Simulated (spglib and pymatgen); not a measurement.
## NaV(OF)2 in P2₁

Space group P2₁ (No. 4); a = 6.5629 Å, b = 3.5755 Å, c = 7.3216 Å, α = γ = 90.00°, β = 110.05°

```json
[
 {"atom": "Na", "site": "2a", "symmetry": "1", "x": "0.6352", "y": "0.2264", "z": "0.2150"},
 {"atom": "V", "site": "2a", "symmetry": "1", "x": "0.1386", "y": "0.7562", "z": "0.2148"},
 {"atom": "O", "site": "2a", "symmetry": "1", "x": "0.2852", "y": "0.7629", "z": "0.4433"},
 {"atom": "O", "site": "2a", "symmetry": "1", "x": "0.0948", "y": "0.2394", "z": "0.1401"},
 {"atom": "F", "site": "2a", "symmetry": "1", "x": "0.3790", "y": "0.7283", "z": "0.1174"},
 {"atom": "F", "site": "2a", "symmetry": "1", "x": "0.1366", "y": "0.2278", "z": "0.7567"}
]
```

### Question
Generate every atomic position in the conventional cell.

### Answer
12 atoms, in fractional coordinates:

| atom | x | y | z |
|---|---|---|---|
| Na | 0.3648 | 0.7264 | 0.7850 |
| Na | 0.6352 | 0.2264 | 0.2150 |
| V | 0.1386 | 0.7562 | 0.2148 |
| V | 0.8614 | 0.2562 | 0.7852 |
| O | 0.2852 | 0.7629 | 0.4433 |
| O | 0.7148 | 0.2629 | 0.5567 |
| O | 0.0948 | 0.2394 | 0.1401 |
| O | 0.9052 | 0.7394 | 0.8599 |
| F | 0.3790 | 0.7283 | 0.1174 |
| F | 0.6210 | 0.2283 | 0.8826 |
| F | 0.1366 | 0.2278 | 0.7567 |
| F | 0.8634 | 0.7278 | 0.2433 |

Coordinates from mp-18953 of the Materials Project (computed, not measured). By spglib and pymatgen, symprec 0.01 Å.
